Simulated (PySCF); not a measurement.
Gas-phase reaction: N₂H₂ ⇌ 2 NH

Method: PySCF energies (xtb for GFN2) plus ideal-gas RRHO corrections (1 bar). The comparison is the NASA 1993 polynomial table, which mixes measured and estimated data. † marks an energy on the PBE0/def2-TZVP geometry and frequencies; other levels use their own. 6-31G* has spherical d functions here. Open shells (unrestricted): NH (multiplicity 3); the rest are closed-shell singlets. GFN2 has no spin-polarisation term. The harmonic model lacks anharmonicity and excited electronic states, which grow with temperature; levels with a mode under 35 cm⁻¹ are left out. The table's entry may be an old estimate for N₂H₂, NH (not checked at source).

```
level               ΔH°(298 K), kJ  minus table  ΔG°(1600 K), kJ
------------------  --------------  -----------  ---------------
table                        502.2            -            254.8
GFN2-xTB                     903.1        400.9            657.0
HF/6-31G*                    167.2       -335.0            -84.5
HF/def2-TZVP†                176.1       -326.1            -73.3
PBE/def2-SVP                 564.6         62.4            315.9
PBE0/def2-QZVP†              497.6         -4.6            248.1
PBE0/def2-TZVP               497.7         -4.5            248.2
r2SCAN/def2-TZVP†            483.2        -19.0            233.8
LDA/def2-TZVP†               669.3        167.1            419.8
ωB97M-V/def2-TZVP†           516.0         13.8            266.6
```
